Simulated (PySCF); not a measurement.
Gas-phase reaction: SnF₂ + H₂ → SnH₂ + F₂

Energies from PySCF, thermal terms from the rigid-rotor harmonic-oscillator model, ideal gas at 1 bar. † marks an energy on the PBE0/def2-TZVP geometry and frequencies; other levels use their own. All species are closed-shell singlets. B3LYP is the form with VWN-RPA correlation. Sn: scalar-relativistic def2 core potential, no spin-orbit coupling. SnH₂: computed as isolated molecules; such fragments, hydroxides, amides, oligomers or adducts are transient or little studied in the gas.

B3LYP/def2-TZVP† gives ΔH°(298 K) = 756 kJ.

Question: What do LDA/def2-TZVP†, PBE/def2-SVP, PBE/def2-TZVP† give?

Answer: LDA/def2-TZVP†: 747 kJ; PBE/def2-SVP: 696 kJ; PBE/def2-TZVP†: 738 kJ. For scale, ΔH°(298 K) is 756 kJ at this level, 755 kJ at ωB97M-V/def2-TZVP†, and runs from 639 to 793 kJ over the 18 levels computed.
